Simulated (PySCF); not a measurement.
Gas-phase reaction: TeF6 + 2 H → TeF4 + 2 HF

Computed with PySCF and rigid-rotor harmonic-oscillator thermochemistry at 1 bar. † marks an energy on the PBE0/def2-TZVP geometry and frequencies; other levels use their own. MP2 and CCSD(T) freeze the core. Open shells (unrestricted): H (multiplicity 2); the rest are closed-shell singlets. B3LYP is the form with VWN-RPA correlation. Te: scalar-relativistic def2 core potential, no spin-orbit coupling. MP2 isn't extrapolated to the basis-set limit; its ΔH°(298 K) is -515.9 kJ in def2-SVP and -529.8 kJ in def2-TZVPP. CCSD(T) isn't extrapolated to the basis-set limit. The harmonic model lacks anharmonicity and excited electronic states, which grow with temperature; levels with a mode under 35 cm⁻¹ are left out.

```
level               ΔE electronic, kJ  ΔH°(298 K), kJ  ΔS°(298 K), J/K  ΔG°(1600 K), kJ
------------------  -----------------  --------------  ---------------  ---------------
B3LYP/def2-TZVP†                 -603            -570              109             -711
CCSD(T)/def2-SVP†                -585            -552              109             -692
MP2/def2-TZVPP†                  -562            -530              109             -670
PBE/def2-SVP                     -547            -516              106             -650
PBE0/def2-SVP†                   -587            -554              109             -695
ωB97M-V/def2-TZVP†               -560            -528              109             -668
ωB97X-V/def2-TZVP†               -544            -511              109             -652
```
ΔH° is lowest at B3LYP/def2-TZVP† and highest at ωB97X-V/def2-TZVP†. No reference value is set beside these.
